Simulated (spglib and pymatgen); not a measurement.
Space group Pnma (No. 62); a = 13.5248 Å, b = 4.0696 Å, c = 13.8058 Å, α = 90.00°, β = 90.00°, γ = 90.00°

| atom | site | symmetry | x | y | z |
|---|---|---|---|---|---|
| Yb | 4c | .m. | 0.3713 | 0.2500 | 0.4187 |
| Y | 4c | .m. | 0.1079 | 0.2500 | 0.5824 |
| Y | 4c | .m. | 0.1475 | 0.2500 | 0.2029 |
| Se | 4c | .m. | 0.2143 | 0.2500 | 0.7648 |
| Se | 4c | .m. | 0.2546 | 0.2500 | 0.0237 |
| Se | 4c | .m. | 0.0293 | 0.7500 | 0.1155 |
| Se | 4c | .m. | 0.0351 | 0.2500 | 0.3817 |

All Se atoms are moved by 0.15 Å along [110], the rest is kept.

Task: Which space group has the crystal after this change?

Result: Monoclinic, point group m (order 2, from 8), Pearson symbol mP28. Geometry alone; nothing is said of energy. Sites in one of the equivalent settings:

Space group Pc (No. 7); a = 4.0696 Å, b = 13.8058 Å, c = 13.5248 Å, α = β = γ = 90.00°

```csv
atom,site,symmetry,x,y,z
Yb,2a,1,0.7500,0.1687,0.6287
Yb,2a,1,0.2500,0.3313,0.3713
Y,2a,1,0.7500,0.6676,0.3921
Y,2a,1,0.2500,0.1676,0.1079
Y,2a,1,0.7500,0.0471,0.3525
Y,2a,1,0.2500,0.5471,0.1475
Se,2a,1,0.7394,0.4852,0.2750
Se,2a,1,0.2394,0.0148,0.7037
Se,2a,1,0.7394,0.2263,0.2348
Se,2a,1,0.2394,0.7263,0.2440
Se,2a,1,0.7394,0.6345,0.0187
Se,2a,1,0.2394,0.1345,0.4600
Se,2a,1,0.7394,0.1317,0.9542
Se,2a,1,0.2394,0.3683,0.0245
```

The structure is the DFT-relaxed one (GGA, GGA+U or r2SCAN) of Materials Project entry mp-1193988. Analysis: spglib and pymatgen, 0.01 Å.
